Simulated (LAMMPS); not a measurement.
Size series of Cu (fcc), shape decahedron, heated in steps.

All values are model results, not measurements: classical MD, pair style eam/alloy, file Cu_zhou.eam.alloy (LAMMPS).

```csv
atoms,energy above bulk (eV/atom)
100,0.596
247,0.419
695,0.294
```

Q: Fit a straight line, y = a + b x^(-1/3), to these rows (x is the first column, y the second) and predict the run at x = 383.

A: Least squares gives a = -0.043602 and b = 2.952. At x = 383 the fit predicts 0.363 eV/atom. The run itself gave 0.365 eV/atom, so the fit is 0.57 % low.

Caution (1 of the 4 runs): the potential energy dips on heating as the particle rearranges, so no melting point is read from it.
